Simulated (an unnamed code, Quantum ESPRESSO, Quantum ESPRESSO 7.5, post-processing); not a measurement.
## Tuning the work function of Cu(111)

Which overlayers raise and which lower the work function of Cu(111), and does electronegativity predict it?

Method: plane-wave DFT, PBE, GBRV ultrasoft pseudopotentials (geometry by the unnamed code with PAW datasets; geometry under PBE), in Quantum ESPRESSO 7.5.

**Measured values to reproduce.**

For Cu (clean (111) face), “Anisotropic work function of elemental crystals” (2019, arxiv:1902.07811) quotes earlier work: work function (clean (111) face) 4.9 eV.

### Step 1. The starting structure

The cell holds 5 atoms: 5 Cu. Its edges and angles: a = 2.553 Å, b = 2.553 Å, c = 24.337 Å, α = 90.0°, β = 90.0°, γ = 60.0°. It derives from Cu. Vacuum lies along c.

This is the clean slab. Each overlayer is one atom a surface cell, set on the fcc site and held there by symmetry.

### Step 2. Geometry from the unnamed code, clean face

The geometry comes first, from a plane-wave PAW code, so that the later runs on this slab share one structure.

Contents of input.yaml:

```yaml
crystal:
  lattice:
    - [2.5526554801, 0.0, 0.0]
    - [1.27632774, 2.2106644929, 0.0]
    - [0.0, 0.0, 24.3369378871]
  atoms:
    - { symbol: Cu, position: [0.6666666667, 0.6666666667, 0.3287184295] }
    - { symbol: Cu, position: [0.0, 0.0, 0.4143592147] }
    - { symbol: Cu, position: [0.3333333333, 0.3333333333, 0.5] }
    - { symbol: Cu, position: [0.6666666667, 0.6666666667, 0.5856407853] }
    - { symbol: Cu, position: [0.0, 0.0, 0.6712815705] }
kpoints:
  mp_grid: { grid: [12, 12, 1] }
hamiltonian:
  xc: pbe
scf:
  occupations: { method: fermi_dirac, width: 0.1 }
  convergence: { dr2_threshold: 1.0e-08 }
efield:
  axis: 3
  dipole_correction: true
  ramp_position: 0.97
  ramp_width: 0.04
relax:
  f_tol: 0.01
  constraints: [{ sites: [0, 1, 2] }]
output:
  write_potential: true
  write_density: true
  volumetric_format: npy
```

The run is started by

```sh
> dft run input.yaml --threads 4 --pin off --max-ram 8192MiB --backend cpu --events-out ev --progress --plain --runs-dir out
```

Then come: ground state, clean face; projections on atomic orbitals, clean face; geometry from the unnamed code, Li overlayer; ground state, Li overlayer; relaxation with the unnamed code, Na overlayer; self-consistent run, Na overlayer; relaxation with the unnamed code, Mg overlayer; SCF with pw.x, Mg overlayer; projections on atomic orbitals, Mg overlayer; geometry from the unnamed code, Al overlayer; self-consistent run, Al overlayer; projections on atomic orbitals, Al overlayer; the series side by side; by hand. Settings of the main run: cutoff 40 Ry, smearing, Marzari-Vanderbilt smearing, smearing width 0.02 Ry, assume isolated esm, esm bc bc1, SCF threshold 1.00e-7 Ry, gbrv-pbe-1.5 potentials, 12×12×1 k-mesh, mpi ranks 4, pools 4, omp threads 1, overlayer clean.

**Question.** What will these runs give for the work function of the clean face and change under Mg?

On a clean face of 4.78 eV the changes run from -0.85 eV (Al) to -0.72 eV (Mg) (PBE, GBRV ultrasoft). Of 4 overlayers planned, 2 are shown; the others were not run or did not converge. The bare face moves by 0.08 eV over the row; it should not move at all, so the changes above are uncertain by about as much.

* work function of the clean face: 4.78 eV
* change under Mg: -0.72 eV
* change under Al: -0.85 eV

Full 1×1 monolayers on one site are model structures; at this coverage neighbours depolarise each other, and real layers may take other sites or reconstruct. The upper layers were relaxed under PBE at the tabulated lattice constant.

Comparison with the measured values:

| quantity | measured | PBE, GBRV ultrasoft, clean |
| --- | --- | --- |
| work function (clean (111) face) (eV) | 4.9 | 4.78 (-0.12 eV) |

Measured values from arxiv:1902.07811 (2019).

Verdict: The work function is off by -0.12 eV: good agreement. The grades are ours: good and fair within 3 and 7 % for the work function. Other measurements of the same face can differ from the value quoted by 0.1 to 0.2 eV.

Wall times in the study that this comes from, which may hold more runs than are used here (PBE), on shared hosts:

| program | run | formula | atoms | k-mesh | cutoff | hardware | wall time |
| --- | --- | --- | --- | --- | --- | --- | --- |
| unnamed code | relaxation of atoms | Cu | 5 | 12×12×1 | 420 eV | 4 threads of Arm Neoverse V1 | 6.1 s |
| unnamed code | relaxation of atoms | LiCu5 | 6 | 12×12×1 | 420 eV | 4 threads of Arm Neoverse V1 | 18 s |
| unnamed code | relaxation of atoms | NaCu5 | 6 | 12×12×1 | 420 eV | 4 threads of Arm Neoverse V1 | 19 s |
| unnamed code | relaxation of atoms | MgCu5 | 6 | 12×12×1 | 420 eV | 4 threads of Arm Neoverse V1 | 27 s |
| unnamed code | relaxation of atoms | AlCu5 | 6 | 12×12×1 | 420 eV | 4 threads of Arm Neoverse V1 | 29 s |

Each time is that of one step. Some steps read the files of earlier runs, which need not all be listed here.

[Logs are printed without paths, hosts, clocks, repeated set-up lines and the standing remarks that a program may print on its own settings, such as how far it seeks lower states.]

[Hosts, paths, dates, database ids (printed as entryN), source tags and the programs' standing remarks are cut or masked in the printed files.]

[Maps of the electrostatic potential energy from the unnamed code leave out the sawtooth potential of an applied field or a dipole correction, so their vacuum need not be flat; planar profiles and work functions include it.]
